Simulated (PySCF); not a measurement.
PySCF job for FH5O2Si2, SMILES O[Si@@H](F)O[SiH3], C-PCM-M06-2X/def2-SVP. Coordinates come from a B3LYP-D3(BJ)/def2-SVP optimisation. The structure was generated by enumeration; whether it is a known compound was not checked. One conformer was computed; it need not be the lowest.

```python
import numpy as np
from pyscf import gto, scf, dft
from pyscf.solvent import pcm

mol = gto.M(
    atom='''
    O     1.81712186   -0.14165480   -1.39041792
    Si    0.28843501   -0.47002972   -0.89077820
    F     0.26812848   -1.80966012    0.02791085
    O    -0.30312354    0.73710579    0.05231125
    Si   -1.16068172    1.07643589    1.44247080
    H     2.45607330    0.17394953   -0.74023950
    H    -0.53005143   -0.70180650   -2.08732467
    H    -2.38943005    0.23634397    1.51082676
    H    -1.53621741    2.51429715    1.40738733
    H    -0.31406344    0.81086239    2.63930963
    ''',
    basis='def2-SVP',
    charge=0,
    spin=0,
    max_memory=1600,
    verbose=3,
)
mf = dft.RKS(mol, xc='m06-2x').density_fit(auxbasis='def2-universal-jkfit')
mf.grids.level = 4
mf.conv_tol = 1e-9
mf.max_cycle = 100
mf.kernel()
res = {}
for name, eps in {'water': 78.355, 'chloroform': 4.7113, 'chlorobenzene': 5.6968}.items():
    s = mf.PCM()
    s.with_solvent.method, s.with_solvent.eps, s.with_solvent.lebedev_order = 'C-PCM', eps, 29
    s.kernel(mf.make_rdm1())
    res[name] = (s.e_tot, eps, s.dip_moment(), s.mo_energy, s.converged)
    print(f'{name}: electrostatic solvation free energy {(s.e_tot - mf.e_tot) * 627.509474:.3f} kcal/mol')
```

It prints:

```
converged SCF energy = -831.967402618083

WARN: PCM is an experimental feature. It is still in testing.
Features and APIs may be changed in the future.

converged SCF energy = -831.975251191135
Dipole moment(X, Y, Z, Debye):  0.26865,  1.40300,  1.09125
water: electrostatic solvation free energy -4.925 kcal/mol

WARN: PCM is an experimental feature. It is still in testing.
Features and APIs may be changed in the future.

converged SCF energy = -831.97356508361
Dipole moment(X, Y, Z, Debye):  0.25195,  1.36257,  1.05035
chloroform: electrostatic solvation free energy -3.867 kcal/mol

WARN: PCM is an experimental feature. It is still in testing.
Features and APIs may be changed in the future.

converged SCF energy = -831.973871329617
Dipole moment(X, Y, Z, Debye):  0.25489,  1.36982,  1.05766
chlorobenzene: electrostatic solvation free energy -4.059 kcal/mol
```

The run converged.

Cost: very roughly 3 core-minutes.
